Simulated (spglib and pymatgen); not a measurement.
Simulated powder pattern, Co Kα, λ = 1.79026 Å (kinematic, ideal powder, no thermal factors, no anomalous dispersion; the 14 strongest lines at most, above 1 %, up to 2θ = 90°):

```csv
2θ (°),I/Imax (%)
17.30,54
28.98,11
38.35,100
39.45,91
52.90,25
53.65,28
53.76,15
57.02,60
60.06,6.6
68.60,22
70.82,33
81.51,13
82.12,28
84.91,17
```

**Question.** To which candidate does the pattern belong?
(A) Ca3Mn2O7, Cmc2₁ (No. 36), a = 19.3486 Å, b = 5.2488 Å, c = 5.2532 Å, α = β = γ = 90.00°
(B) Mn2TeO6, P4₂/mnm (No. 136), a = b = 4.6058 Å, c = 9.0784 Å, α = β = γ = 90.00°
(C) YMnO3, Pnma (No. 62), a = 5.8895 Å, b = 7.4955 Å, c = 5.3362 Å, α = β = γ = 90.00°
(D) Ca2MnO4, I4/mmm (No. 139), a = b = 3.7507 Å, c = 11.9017 Å, α = β = γ = 90.00°

**Answer.** D, Ca2MnO4, I4/mmm (No. 139), a = b = 3.7507 Å, c = 11.9017 Å, α = β = γ = 90.00°

Other candidates: Mn2TeO6, DFT-relaxed, Materials Project mp-1210598; YMnO3, DFT-relaxed, Materials Project mp-20699; Ca3Mn2O7, DFT-relaxed, Materials Project mp-19042.

Coordinates from mp-1205312 of the Materials Project (computed, not measured). Analysis: spglib and pymatgen, 0.01 Å.
